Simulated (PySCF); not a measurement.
Gas-phase reaction: 4 Ge3H8 + C4H10 (n-butane) = 6 Ge2H6 + C4H6 (butadiene)

Computed with PySCF and rigid-rotor harmonic-oscillator thermochemistry at 1 bar. S°(298 K) at PBE0/def2-TZVP differs from the NASA 1993 table for C4H10 (n-butane) (-9 J/mol/K); whether the harmonic model or the table's entry is off was not settled. † marks an energy on the PBE0/def2-TZVP geometry and frequencies; other levels use their own. MP2 freezes the core. 6-31G* has spherical d functions here. All species are closed-shell singlets. B3LYP is the form with VWN-RPA correlation. Ge: all electrons, no relativistic terms. MP2 isn't extrapolated to the basis-set limit; its ΔH°(298 K) is 306.3 kJ in def2-SVP and 318.1 kJ in def2-TZVPP. The harmonic model lacks anharmonicity and excited electronic states, which grow with temperature; levels with a mode under 35 cm⁻¹ are left out. Internal rotation in Ge3H8, C4H10 (n-butane), Ge2H6, C4H6 (butadiene) is treated as a harmonic vibration of one conformer, which makes the entropy rough.

| level | ΔE electronic, kJ | ΔH°(298 K), kJ | ΔS°(298 K), J/K | ΔG°(1600 K), kJ |
|---|---|---|---|---|
| B3LYP/def2-TZVP† | 290 | 242 | 229 | -107 |
| HF/6-31G* | 311 | 258 | 232 | -96 |
| MP2/def2-SVP† | 355 | 306 | 229 | -43 |
| PBE/def2-TZVP† | 331 | 282 | 229 | -67 |
| PBE0/def2-SVP† | 362 | 314 | 229 | -35 |
| PBE0/def2-TZVP | 354 | 306 | 229 | -43 |
| ωB97M-V/def2-TZVP† | 342 | 294 | 229 | -55 |
ΔH° is lowest at B3LYP/def2-TZVP† and highest at PBE0/def2-SVP†. No reference value is set beside these.
